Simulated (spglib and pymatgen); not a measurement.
EuZnPb structure problem

Space group C2/m (No. 12); a = 11.5041 Å, b = 4.8804 Å, c = 7.7787 Å, α = 90.00°, β = 131.29°, γ = 90.00°

```json
[
 {"atom": "Eu", "site": "4i", "symmetry": "m", "x": "0.4611", "y": "0.0000", "z": "0.2129"},
 {"atom": "Zn", "site": "4i", "symmetry": "m", "x": "0.1448", "y": "0.0000", "z": "0.5986"},
 {"atom": "Pb", "site": "4i", "symmetry": "m", "x": "0.1758", "y": "0.0000", "z": "0.2361"}
]
```

List the strongest reflections for Co Kα radiation (λ = 1.79026 Å).

Simulated powder pattern, Co Kα, λ = 1.79026 Å (kinematic, ideal powder, no thermal factors, no anomalous dispersion; the 30 strongest lines at most, above 1 %, up to 2θ = 90°):

| 2θ (°) | d (Å) | I/Imax (%) | hkl |
|---|---|---|---|
| 18.01 | 5.720 | 17 | (-2 0 1) |
| 25.01 | 4.134 | 32 | (-1 1 1) |
| 34.66 | 3.005 | 59 | (111) |
| 35.67 | 2.923 | 44 | (002) |
| 36.16 | 2.884 | 22 | (-1 1 2) |
| 36.48 | 2.860 | 11 | (-4 0 2) |
| 36.56 | 2.854 | 100 | (-3 1 2) |
| 38.98 | 2.683 | 19 | (-4 0 1) |
| 42.00 | 2.498 | 15 | (-2 0 3) |
| 42.29 | 2.481 | 82 | (310) |
| 42.53 | 2.468 | 19 | (-4 0 3) |
| 43.04 | 2.440 | 50 | (020) |
| 52.07 | 2.039 | 9.8 | (-1 1 3) |
| 57.09 | 1.873 | 24 | (022) |
| 57.14 | 1.872 | 11 | (-6 0 2) |
| 57.66 | 1.856 | 6.1 | (-4 2 2) |
| 59.45 | 1.805 | 12 | (-4 2 1) |
| 60.56 | 1.775 | 14 | (-3 1 4) |
| 61.70 | 1.746 | 10 | (-2 2 3) |
| 62.10 | 1.735 | 13 | (-4 2 3) |
| 63.73 | 1.696 | 12 | (401) |
| 68.68 | 1.587 | 17 | (113) |
| 70.20 | 1.557 | 14 | (-7 1 3) |
| 73.48 | 1.496 | 7.4 | (131) |
| 74.13 | 1.485 | 10 | (-6 2 2) |
| 74.63 | 1.477 | 14 | (-3 3 2) |
| 78.38 | 1.417 | 15 | (330) |
| 79.97 | 1.393 | 11 | (-7 1 5) |
| 80.01 | 1.392 | 13 | (421) |
| 82.65 | 1.356 | 8.1 | (-7 1 1) |

Structure: Materials Project mp-1225355, relaxed with DFT. By spglib and pymatgen, symprec 0.01 Å.
